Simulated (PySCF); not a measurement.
Zn(Br)(GeH3) (BrGeH3Zn), SMILES [Zn]([Br])[GeH3]. Atoms are numbered in the order given.

```xyz
6

Zn     0.0000     0.0000    -0.0590
Br     0.0000     0.0000    -2.3061
Ge     0.0000     0.0000     2.3087
H      1.2413     0.7167     2.8682
H     -1.2413     0.7167     2.8682
H      0.0000    -1.4333     2.8682
```

Geometry optimised at ωB97X-D3(BJ)/def2-SVP. The structure was generated by enumeration; whether it is a known compound was not checked.

Level of theory: TDA-PBE/def2-SVPD (PySCF).

Vertical excitations; the highest root listed may be one member of a degenerate set. Isolated molecule, no solvent. State labels are in the subgroup Cs.

Computed lowest excited states:
```tsv
state	symmetry	energy (eV)	λ (nm)	f	main pairs
S1	A"	5.32	233	0.000	HOMO−1→LUMO+1 50 %, HOMO→LUMO+2 50 %
S2	A'	5.37	231	0.001	HOMO→LUMO+1, HOMO−1→LUMO+2, HOMO→LUMO (degenerate set)
S3	A"	5.37	231	0.001	HOMO→LUMO+2, HOMO−1→LUMO+1, HOMO−1→LUMO (degenerate set)
S4	A'	5.38	231	0.011	HOMO→LUMO (degenerate set)
S5	A"	5.38	231	0.011	HOMO−1→LUMO (degenerate set)
S6	A'	5.67	219	0.013	HOMO−1→LUMO+2 32 %, HOMO→LUMO+1 32 %, HOMO−2→LUMO 30 %
S7	A"	5.76	215	0.039	HOMO−2→LUMO+2 (degenerate set)
S8	A'	5.76	215	0.039	HOMO−2→LUMO+1 (degenerate set)
S9	A'	6.36	195	0.816	HOMO−2→LUMO 52 %, HOMO−1→LUMO+2 11 %, HOMO→LUMO+1 11 %, HOMO−2→LUMO+3 8 %
S10	A"	6.80	182	0.000	HOMO−3→LUMO+1 50 %, HOMO−4→LUMO+2 50 %
T1	A"	5.04	246	0	HOMO−2→LUMO+2 (degenerate set)
T2	A'	5.04	246	0	HOMO−2→LUMO+1 (degenerate set)
T3	A'	5.05	246	0	HOMO−2→LUMO 95 %
T4	A'	5.11	242	0	HOMO−1→LUMO+2 47 %, HOMO→LUMO+1 47 %
```
Triplets are in the Tamm–Dancoff approximation.
